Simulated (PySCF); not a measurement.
C₂HF₄, SMILES F[C](F)C(F)F (connectivity only; charge and spin as stated), charge +1, multiplicity 1. Atoms are numbered in the order given.

```xyz
7

F      1.3704     0.0477     1.0561
C      0.7314    -0.0506     0.0000
F      1.3704     0.0477    -1.0561
C     -0.7963    -0.3586     0.0000
F     -1.2990     0.1703     1.1024
F     -1.2990     0.1703    -1.1024
H     -0.8945    -1.4694     0.0000
```
Charge +1, spin multiplicity 1.

The structure is a stationary point at B3LYP-D3(BJ)/def2-SVP. The multiplicity is an assumed one; other spin states were not compared. The isomer is the one that the SMILES or the coordinates give; other isomers of the formula were not compared. One conformer was computed; it need not be the lowest.

Computed with PBE0/def2-TZVP (PySCF).

ESP charges are fitted to the potential on shells at 1.4 to 2.0 van der Waals radii. Atomic charges (e):

```
atom  ESP fit  Löwdin
----  -------  ------
F1       0.07    0.49
C2       0.61   -0.24
F3       0.07    0.49
C4       0.27   -0.46
F5      -0.09    0.27
F6      -0.09    0.27
H7       0.16    0.18
```

Computed Mayer and Wiberg (Löwdin basis) orders of the bonds:
```tsv
bond	Mayer	Wiberg
F1–C2	1.46	2.20
C2–F3	1.46	2.20
C2–C4	0.95	1.09
C4–F5	1.18	1.85
C4–F6	1.18	1.85
C4–H7	0.89	0.82
```
